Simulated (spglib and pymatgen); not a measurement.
# Li3P7 in P2₁2₁2₁

Space group P2₁2₁2₁ (No. 19); a = 7.6194 Å, b = 9.7984 Å, c = 10.4871 Å, α = 90.00°, β = 90.00°, γ = 90.00°

```json
[
 {"atom": "Li", "site": "4a", "symmetry": "1", "x": "0.3491", "y": "0.1921", "z": "0.1839"},
 {"atom": "Li", "site": "4a", "symmetry": "1", "x": "0.5674", "y": "0.0246", "z": "0.0143"},
 {"atom": "Li", "site": "4a", "symmetry": "1", "x": "0.0965", "y": "0.6977", "z": "0.1925"},
 {"atom": "P", "site": "4a", "symmetry": "1", "x": "0.2166", "y": "0.1257", "z": "0.8197"},
 {"atom": "P", "site": "4a", "symmetry": "1", "x": "0.3623", "y": "0.5477", "z": "0.1111"},
 {"atom": "P", "site": "4a", "symmetry": "1", "x": "0.0347", "y": "0.5573", "z": "0.4334"},
 {"atom": "P", "site": "4a", "symmetry": "1", "x": "0.4073", "y": "0.1329", "z": "0.4963"},
 {"atom": "P", "site": "4a", "symmetry": "1", "x": "0.1864", "y": "0.0713", "z": "0.3826"},
 {"atom": "P", "site": "4a", "symmetry": "1", "x": "0.6253", "y": "0.2808", "z": "0.0042"},
 {"atom": "P", "site": "4a", "symmetry": "1", "x": "0.4658", "y": "0.4296", "z": "0.2654"}
]
```

**Question.** List all atoms of the conventional cell.

**Answer.** 40 atoms, in fractional coordinates:

| atom | x | y | z |
|---|---|---|---|
| Li | 0.1509 | 0.8079 | 0.6839 |
| Li | 0.3491 | 0.1921 | 0.1839 |
| Li | 0.6509 | 0.6921 | 0.3161 |
| Li | 0.8491 | 0.3079 | 0.8161 |
| Li | 0.0674 | 0.4754 | 0.9857 |
| Li | 0.4326 | 0.5246 | 0.4857 |
| Li | 0.5674 | 0.0246 | 0.0143 |
| Li | 0.9326 | 0.9754 | 0.5143 |
| Li | 0.0965 | 0.6977 | 0.1925 |
| Li | 0.4035 | 0.3023 | 0.6925 |
| Li | 0.5965 | 0.8023 | 0.8075 |
| Li | 0.9035 | 0.1977 | 0.3075 |
| P | 0.2166 | 0.1257 | 0.8197 |
| P | 0.2834 | 0.8743 | 0.3197 |
| P | 0.7166 | 0.3743 | 0.1803 |
| P | 0.7834 | 0.6257 | 0.6803 |
| P | 0.1377 | 0.4523 | 0.6111 |
| P | 0.3623 | 0.5477 | 0.1111 |
| P | 0.6377 | 0.0477 | 0.3889 |
| P | 0.8623 | 0.9523 | 0.8889 |
| P | 0.0347 | 0.5573 | 0.4334 |
| P | 0.4653 | 0.4427 | 0.9334 |
| P | 0.5347 | 0.9427 | 0.5666 |
| P | 0.9653 | 0.0573 | 0.0666 |
| P | 0.0927 | 0.8671 | 0.9963 |
| P | 0.4073 | 0.1329 | 0.4963 |
| P | 0.5927 | 0.6329 | 0.0037 |
| P | 0.9073 | 0.3671 | 0.5037 |
| P | 0.1864 | 0.0713 | 0.3826 |
| P | 0.3136 | 0.9287 | 0.8826 |
| P | 0.6864 | 0.4287 | 0.6174 |
| P | 0.8136 | 0.5713 | 0.1174 |
| P | 0.1253 | 0.2192 | 0.9958 |
| P | 0.3747 | 0.7808 | 0.4958 |
| P | 0.6253 | 0.2808 | 0.0042 |
| P | 0.8747 | 0.7192 | 0.5042 |
| P | 0.0342 | 0.5704 | 0.7654 |
| P | 0.4658 | 0.4296 | 0.2654 |
| P | 0.5342 | 0.9296 | 0.2346 |
| P | 0.9658 | 0.0704 | 0.7346 |

The structure is the DFT-relaxed one (GGA, GGA+U or r2SCAN) of Materials Project entry mp-28336. (spglib and pymatgen; tolerance 0.01 Å.)
